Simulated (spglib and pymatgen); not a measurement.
ZnCrF6: a form to analyse

```
CELL_PARAMETERS angstrom
      2.46376     1.42245     4.45914
     -2.46376     1.42245     4.45914
      0.00000    -2.84490     4.45914
ATOMIC_POSITIONS crystal
  Zn 0.00000 0.00000 0.00000
  Cr 0.50000 0.50000 0.50000
  F  0.73345 0.12953 0.39833
  F  0.26655 0.87047 0.60167
  F  0.12953 0.39833 0.73345
  F  0.87047 0.60167 0.26655
  F  0.39833 0.73345 0.12953
  F  0.60167 0.26655 0.87047
```

Question: Give the reciprocal lattice vectors (with 2π) and the volume of the Brillouin zone.

Answer: rows in 1/Å:
```
 1.2751   0.7362   0.4697
-1.2751   0.7362   0.4697
 0.0000  -1.4724   0.4697
```

Zone volume 2.645 Å⁻³.

Question: Reduce the Γ-centred 12×12×12 Monkhorst–Pack mesh by symmetry and time reversal: how many points are left?

Answer: 294 of 1728.

Question: Give a standard band path and its points in this reciprocal basis.

Answer: One answer among several that fit: the path of Hinuma et al. (seekpath, lattice type hR1): Γ–T, T–H_2, H_0–L, L–Γ, Γ–S_0, S_2–F, F–Γ.

```
point      k1       k2      k3
-----  ------  -------  ------
Γ      0.0000   0.0000  0.0000
T      0.5000   0.5000  0.5000
H_2    0.7655   0.2345  0.5000
H_0    0.5000  -0.2345  0.2345
L      0.5000   0.0000  0.0000
S_0    0.3673  -0.3673  0.0000
S_2    0.6327   0.0000  0.3673
F      0.5000   0.0000  0.5000
```

Structure: Materials Project mp-35311, relaxed with DFT. Worked out with spglib and pymatgen to 0.01 Å.
